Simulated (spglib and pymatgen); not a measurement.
```cif
data_Cl6Cr2Cs2
_chemical_formula_sum 'Cs2 Cr2 Cl6'
_space_group_name_H-M_alt 'P63/mmc'
_space_group_IT_number 194
_space_group_name_Hall '-P 6c 2c'
_cell_length_a 7.39509
_cell_length_b 7.39509
_cell_length_c 6.17324
_cell_angle_alpha 90.000
_cell_angle_beta 90.000
_cell_angle_gamma 120.000
loop_
_atom_site_label
_atom_site_type_symbol
_atom_site_symmetry_multiplicity
_atom_site_Wyckoff_symbol
_atom_site_fract_x
_atom_site_fract_y
_atom_site_fract_z
_atom_site_occupancy
Cs1 Cs 2 d 0.66667 0.33333 0.25000 1
Cr1 Cr 2 a 0.00000 0.00000 0.00000 1
Cl1 Cl 6 h 0.15444 0.30888 0.25000 1
```

### Question
Describe the stacking of atomic layers parallel to (110) and the surface mesh of an ideal cut.

### Answer
Surface mesh 6.173 Å × 12.809 Å, angle 90.0°, area 79.07 Å². The stacking repeats (up to a lateral shift) every 3.698 Å. Layers (atoms within 0.1 Å grouped), per mesh:

```json
[
 {"layer": "1", "height (Å)": "0.00", "atoms": "Cl2", "gap to next (Å)": "0.27"},
 {"layer": "2", "height (Å)": "0.27", "atoms": "Cl2", "gap to next (Å)": "1.71"},
 {"layer": "3", "height (Å)": "1.98", "atoms": "Cr2 Cl2 Cs2", "gap to next (Å)": "1.71"}
]
```

The structure is the DFT-relaxed one (GGA, GGA+U or r2SCAN) of Materials Project entry mp-570326. By spglib and pymatgen, symprec 0.01 Å.
